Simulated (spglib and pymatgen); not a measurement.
```
CELL_PARAMETERS angstrom
     10.78645     0.00000     0.00000
     -5.39323     9.34134     0.00000
      0.00000     0.00000     8.70593
ATOMIC_POSITIONS crystal
  K  0.33333 0.66667 0.75000
  K  0.66667 0.33333 0.25000
  Cs 0.16954 0.33908 0.25000
  Cs 0.83046 0.66092 0.75000
  Cs 0.83046 0.16954 0.75000
  Cs 0.16954 0.83046 0.25000
  Cs 0.66092 0.83046 0.25000
  Cs 0.33908 0.16954 0.75000
```

Convert this structure to an XYZ file.


```xyz
8
Lattice="10.7865 0.0000 0.0000 -5.3932 9.3413 0.0000 0.0000 0.0000 8.7059" Properties=species:S:1:pos:R:3 pbc="T T T"
K      0.0000     6.2276     6.5294
K      5.3932     3.1138     2.1765
Cs     0.0000     3.1675     2.1765
Cs     5.3932     6.1739     6.5294
Cs     8.0434     1.5837     6.5294
Cs    -2.6501     7.7576     2.1765
Cs     2.6501     7.7576     2.1765
Cs     2.7431     1.5837     6.5294
```

Structure: Materials Project mp-1183940, relaxed with DFT. (spglib and pymatgen; tolerance 0.01 Å.)
